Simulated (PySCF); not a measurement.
Gas-phase reaction: 3 ZrO₂ + 3 Cl₂ ⇌ 3 ZrOCl₂ + O₃

Computed with PySCF and rigid-rotor harmonic-oscillator thermochemistry at 1 bar. S°(298 K) at PBE0/def2-TZVP differs from the NASA 1993 table for ZrO₂ (-6 J/mol/K); whether the harmonic model or the table's entry is off was not settled. † marks an energy on the PBE0/def2-TZVP geometry and frequencies; other levels use their own. MP2 and CCSD(T) freeze the core. All species are closed-shell singlets. B3LYP is the form with VWN-RPA correlation. Zr: scalar-relativistic def2 core potential, no spin-orbit coupling. ZrOCl₂: computed as isolated molecules; such fragments, hydroxides, amides, oligomers or adducts are transient or little studied in the gas. MP2 isn't extrapolated to the basis-set limit; its ΔH°(298 K) is -953.2 kJ in def2-SVP and -866.8 kJ in def2-TZVPP. CCSD(T) isn't extrapolated to the basis-set limit; its ΔH°(298 K) is -972.5 kJ in def2-SVP and -897.7 kJ in def2-TZVPP. The harmonic model lacks anharmonicity and excited electronic states, which grow with temperature; levels with a mode under 35 cm⁻¹ are left out. Strong static correlation: O₃. Soft modes under 120 cm⁻¹ make the harmonic entropy rough for ZrOCl₂. Warning, large T1 diagnostic: O₃, ZrO₂ (CCSD(T)/def2-TZVPP†).

```
level                ΔE electronic, kJ  ΔH°(298 K), kJ  ΔS°(298 K), J/K  ΔG°(1000 K), kJ
-------------------  -----------------  --------------  ---------------  ---------------
B3LYP/def2-TZVP†                  -835            -824             -212             -622
BLYP/def2-TZVP†                   -788            -777             -212             -574
CCSD(T)/def2-TZVPP†               -908            -898             -212             -695
HF/def2-TZVP†                     -999            -989             -212             -786
MP2/def2-TZVPP†                   -877            -867             -212             -664
PBE/def2-TZVP†                    -818            -808             -212             -605
PBE0/def2-QZVP†                   -862            -852             -212             -649
PBE0/def2-TZVP                    -869            -858             -212             -656
r2SCAN/def2-TZVP†                 -896            -886             -212             -683
ωB97X-V/def2-TZVP†                -912            -902             -212             -699
```
ΔH° is lowest at HF/def2-TZVP† and highest at BLYP/def2-TZVP†. No reference value is set beside these.
